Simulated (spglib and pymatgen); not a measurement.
# KEr(CO₃)₂: one structure

This cell was written in a non-standard basis with a shifted origin.

```
CELL_PARAMETERS angstrom
      4.67581     2.78655     3.33208
      3.24619    -0.47064    -5.47462
     -4.56829     3.70231    -5.74945
ATOMIC_POSITIONS crystal
  C  0.86166 0.19693 0.33127
  C  0.60638 0.95221 0.83127
  C  0.05682 0.41691 0.81701
  C  0.31210 0.66163 0.31701
  Er 0.61334 0.40282 0.82414
  Er 0.30514 0.21102 0.32414
  K  0.08897 0.92719 0.82414
  K  0.82951 0.68665 0.32414
  O  0.23787 0.41154 0.79473
  O  0.63403 0.74888 0.85355
  O  0.86359 0.34065 0.18072
  O  0.68061 0.20230 0.35355
  O  0.28445 0.86496 0.29473
  O  0.05489 0.27319 0.96756
  O  0.05925 0.05646 0.45759
  O  0.31893 0.50915 0.46756
  O  0.32625 0.59036 0.19069
  O  0.59223 0.02348 0.95759
  O  0.59955 0.10469 0.68072
  O  0.85923 0.55738 0.69069
```

### Question
Reduce this cell to its standard setting and name the space group.

### Answer
Monoclinic, point group 2/m, Pearson symbol mS40; the primitive cell holds 20 atoms. Sites, in one of the equivalent choices of origin:

Space group C2/c (No. 15); a = 8.527 Å, b = 9.498 Å, c = 6.925 Å, α = γ = 90.00°, β = 110.89°

```tsv
atom	site	symmetry	x	y	z
K	4e	2	0.0000	0.3797	0.2500
Er	4e	2	0.0000	0.0959	0.7500
C	8f	1	0.2324	0.1224	0.2571
O	8f	1	0.3313	0.2267	0.2794
O	8f	1	0.2669	0.0165	0.3835
O	8f	1	0.0842	0.1180	0.1066
```

Structure: Materials Project mp-1211628, relaxed with DFT. Analysis: spglib and pymatgen, 0.01 Å.
